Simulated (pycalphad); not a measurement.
An equivalent pycalphad script:

```python
from pycalphad import Database, equilibrium, calculate, variables as v
import numpy as np
db = Database('COST507.tdb')
comps = ['AL', 'MG', 'MN', 'VA']
phases = ['AL11MN4', 'AL12MN', 'AL4MN', 'AL6MN', 'AL8MN5_D810', 'ALMGMN_T', 'ALMG_BETA', 'ALMG_EPS', 'ALMG_GAMMA', 'BCC_A2', 'CBCC_A12', 'CUB_A13', 'FCC_A1', 'HCP_A3', 'LIQUID']
eq = equilibrium(db, comps, phases, {v.X('MG'): 0.033, v.X('MN'): 0.0175, v.T: np.arange(1650, 349, -40), v.P: 101325, v.N: 1}, output=['HM', 'SM'])
```

Computed with pycalphad from the COST 507 light-alloy database (1999), at 1 atm. No gas phase is included, though pure Mg would boil below 1377 °C. The database dates from 1999; later assessments differ in places, in temperatures and in the compounds included. Amounts are mole fractions of atoms. Diffusion is slow at the low end, where real alloys seldom reach equilibrium.

Results at three of the temperatures:

```
T = 1450.00 K, P = 101325 Pa, N = 1 mol of atoms
G = -82156 J/mol, H = 43949 J/mol, S = 86.97 J/(mol K)  (SER reference)
chemical potentials (J/mol): Al -79299, Mg -124509, Mn -157314
phase             fraction      x(Al)      x(Mg)      x(Mn)
LIQUID              1.0000     0.9495     0.0330     0.0175
```

```
T = 1250.00 K, P = 101325 Pa, N = 1 mol of atoms
G = -65226 J/mol, H = 37538 J/mol, S = 82.21 J/(mol K)  (SER reference)
chemical potentials (J/mol): Al -62593, Mg -102610, Mn -137592
phase             fraction      x(Al)      x(Mg)      x(Mn)
LIQUID              1.0000     0.9495     0.0330     0.0175
```

```
T = 1210.00 K, P = 101325 Pa, N = 1 mol of atoms
G = -61958 J/mol, H = 36257 J/mol, S = 81.17 J/(mol K)  (SER reference)
chemical potentials (J/mol): Al -59369, Mg -98356, Mn -133808
phase             fraction      x(Al)      x(Mg)      x(Mn)
LIQUID              1.0000     0.9495     0.0330     0.0175
```

Changes of the phase set, refined by bisection:

```json
[
 {"T (°C)": "700.1", "phases above": "liquid", "phases below": "AL4MN + liquid"},
 {"T (°C)": "693.5", "phases above": "AL4MN + liquid", "phases below": "AL4MN + AL6MN + liquid"},
 {"T (°C)": "693.4", "phases above": "AL4MN + AL6MN + liquid", "phases below": "AL6MN + liquid"},
 {"T (°C)": "642.0", "phases above": "AL6MN + liquid", "phases below": "AL6MN + fcc + liquid"},
 {"T (°C)": "605.0", "phases above": "AL6MN + fcc + liquid", "phases below": "AL6MN + fcc"},
 {"T (°C)": "199.1", "phases above": "AL6MN + fcc", "phases below": "AL6MN + ALMG_BETA + fcc"},
 {"T (°C)": "167 ± 1", "phases above": "AL6MN + ALMG_BETA + fcc", "phases below": "AL12MN + ALMG_BETA + fcc"}
]
```

Database names, with the compositions (at.%) that they take in these runs: AL4MN: Al 80 Mn 20; AL6MN: Al 86 Mn 14; ALMG_BETA: Al 61 Mg 39; AL12MN: Al 92 Mn 8.
